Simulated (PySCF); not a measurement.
Gas-phase reaction: C₂F₆ → 2 F + 2 CF₂

Computed with PySCF (xtb for GFN2) and rigid-rotor harmonic-oscillator thermochemistry at 1 bar. † marks an energy on the PBE0/def2-TZVP geometry and frequencies; other levels use their own. MP2 freezes the core. Open shells (unrestricted): F (multiplicity 2, electronic degeneracy 6); the rest are closed-shell singlets. GFN2 has no spin-polarisation term. Spin-orbit splitting is ignored; it lowers the true energy and changes the entropy of F. MP2 isn't extrapolated to the basis-set limit; its ΔH°(298 K) is 1171.8 kJ in def2-SVP and 1171.3 kJ in def2-TZVPP. The harmonic model lacks anharmonicity and excited electronic states, which grow with temperature; levels with a mode under 35 cm⁻¹ are left out. Internal rotation in C₂F₆ is treated as a harmonic vibration of one conformer, which makes the entropy rough.

ΔH° and ΔS° at 298 K: GFN2-xTB 1170 kJ, 457 J/K; M06-2X/def2-TZVP† 1136 kJ, 471 J/K; MP2/def2-TZVPP† 1171 kJ, 471 J/K; PBE/def2-TZVP† 1149 kJ, 471 J/K; PBE0/def2-SVP† 1198 kJ, 471 J/K.

Task: With the heat capacities included, give log10 K (1 bar) at 600, 1000, 1200, 1400, 2000 K from GFN2-xTB, M06-2X/def2-TZVP†, MP2/def2-TZVPP†, PBE/def2-TZVP†, PBE0/def2-SVP†.

Result: 
```csv
T (K),GFN2-xTB,M06-2X/def2-TZVP†,MP2/def2-TZVPP†,PBE/def2-TZVP†,PBE0/def2-SVP†
600,-78.0,-74.2,-77.3,-75.4,-79.7
1000,-37.4,-34.7,-36.6,-35.4,-38.0
1200,-27.3,-24.9,-26.4,-25.5,-27.6
1400,-20.1,-17.9,-19.2,-18.4,-20.2
2000,-7.3,-5.4,-6.3,-5.8,-7.0
```
